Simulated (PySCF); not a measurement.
Al2(mu-Cl)2(H)4 (Al₂Cl₂H₄), SMILES [AlH2][Cl].[AlH2][Cl] (of the two monomers; the molecule is their bridged dimer), neutral, multiplicity 1.

Coordinates come from a PBE0-D3(BJ)/def2-SVP optimisation. The isomer is the one that the SMILES or the coordinates give; other isomers of the formula were not compared.

Two levels are set side by side: TDDFT-PBE/def2-SVPD (PySCF) and TDDFT-ωB97X/def2-SVPD (PySCF). Vertical, same geometry. The lowest singlet is HOMO→LUMO 100 % with PBE and HOMO→LUMO 81 %, HOMO−1→LUMO+4 14 % with the other functional; states are paired by order. Differences are taken from unrounded values.

```
quantity                               TDDFT-ωB97X
-------------------------------------  -----------
lowest singlet excitation (eV)                6.74
lowest triplet excitation (TDA) (eV)          6.42
first bright state (f over 0.05) (eV)         8.42
its oscillator strength                       0.34
```

Task: What does TDDFT-PBE give, and how far is it from TDDFT-ωB97X? (The exact figures need the calculation; the answer reports its results.)

Result: 
```tsv
quantity	TDDFT-PBE	TDDFT-PBE minus TDDFT-ωB97X
lowest singlet excitation (eV)	5.40	-1.35
lowest triplet excitation (TDA) (eV)	5.18	-1.24
first bright state (f over 0.05) (eV)	7.14	-1.28
its oscillator strength	0.13	-0.21
```

A lower first singlet is the usual sign of a functional without exact exchange. Differences between two approximate levels are no errors against the true value.

Rough cost on one machine, each run with all the roots and properties that it gave: TDDFT-ωB97X against TDDFT-PBE about 9 times.
